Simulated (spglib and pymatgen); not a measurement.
Space group Pnma (No. 62); a = 6.8702 Å, b = 9.2955 Å, c = 6.3191 Å, α = β = γ = 90.00°

| atom | site | symmetry | x | y | z |
|---|---|---|---|---|---|
| Lu | 8d | 1 | 0.1797 | 0.0609 | 0.3149 |
| Lu | 4c | .m. | 0.0272 | 0.2500 | 0.8747 |
| Pt | 4c | .m. | 0.3929 | 0.2500 | 0.0428 |

Task: How many optical modes are there at Γ, of which symmetry, and which show in IR and Raman spectra?

Result: Point group mmm, 16 atoms in the primitive cell, 48 modes. Γ = 7Ag + 5B1g + 7B2g + 5B3g + 5Au + 7B1u + 5B2u + 7B3u. Acoustic: B1u + B2u + B3u. IR active: 6B1u + 4B2u + 6B3u. Raman active: 7Ag + 5B1g + 7B2g + 5B3g. Silent: 5Au. (Labels as in phonopy's character tables, standard setting.)

The structure is the DFT-relaxed one (GGA, GGA+U or r2SCAN) of Materials Project entry mp-1189834. Analysis: spglib and pymatgen, 0.01 Å.
